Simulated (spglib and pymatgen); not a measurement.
```
CELL_PARAMETERS angstrom
      4.39655     0.00000     0.00000
      0.00000     4.39655     0.00000
      0.00000     0.00000    10.37949
ATOMIC_POSITIONS crystal
  La 0.00000 0.50000 0.75071
  La 0.50000 0.00000 0.24929
  Cu 0.50000 0.50000 0.50000
  Cu 0.00000 0.00000 0.50000
  Sb 0.50000 0.50000 0.00000
  Sb 0.00000 0.00000 0.00000
  Sb 0.00000 0.50000 0.35664
  Sb 0.50000 0.00000 0.64336
```

Problem. Find the space group, the conventional cell and the occupied Wyckoff positions.

Solution. Tetragonal, point group 4/mmm, Pearson symbol tP8; the primitive cell holds 8 atoms. Sites, in one of the equivalent choices of origin:

Space group P4/nmm, origin choice 1 (No. 129); a = b = 4.3966 Å, c = 10.3795 Å, α = β = γ = 90.00°

| atom | site | symmetry | x | y | z |
|---|---|---|---|---|---|
| La | 2c | 4mm | 0.5000 | 0.0000 | 0.2493 |
| Cu | 2b | -4m2 | 0.5000 | 0.5000 | 0.5000 |
| Sb | 2a | -4m2 | 0.0000 | 0.0000 | 0.0000 |
| Sb | 2c | 4mm | 0.0000 | 0.5000 | 0.3566 |

Structure: Materials Project mp-1079103, relaxed with DFT. By spglib and pymatgen, symprec 0.01 Å.
